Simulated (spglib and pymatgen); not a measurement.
Here is the system:

```
ErCoSi
1.0
    6.79039     0.00000     0.00000
    0.00000     4.13199     0.00000
    0.00000     0.00000     6.83540
Er Co Si
4 4 4
Direct
  0.98202   0.25000   0.68993
  0.01798   0.75000   0.31007
  0.51798   0.75000   0.18993
  0.48202   0.25000   0.81007
  0.14549   0.25000   0.06305
  0.85451   0.75000   0.93695
  0.35451   0.75000   0.56305
  0.64549   0.25000   0.43695
  0.30406   0.25000   0.39337
  0.69594   0.75000   0.60663
  0.19594   0.75000   0.89337
  0.80406   0.25000   0.10663
```

Determine the space group and list the independent atoms.

Orthorhombic, point group mmm, Pearson symbol oP12; the primitive cell holds 12 atoms. Sites, in one of the equivalent choices of origin:

Space group Pnma (No. 62); a = 6.790 Å, b = 4.132 Å, c = 6.835 Å, α = β = γ = 90.00°

| atom | site | symmetry | x | y | z |
|---|---|---|---|---|---|
| Er | 4c | .m. | 0.0180 | 0.7500 | 0.3101 |
| Co | 4c | .m. | 0.1455 | 0.2500 | 0.0631 |
| Si | 4c | .m. | 0.3041 | 0.2500 | 0.3934 |

The structure is the DFT-relaxed one (GGA, GGA+U or r2SCAN) of Materials Project entry mp-1102621. Analysis: spglib and pymatgen, 0.01 Å.
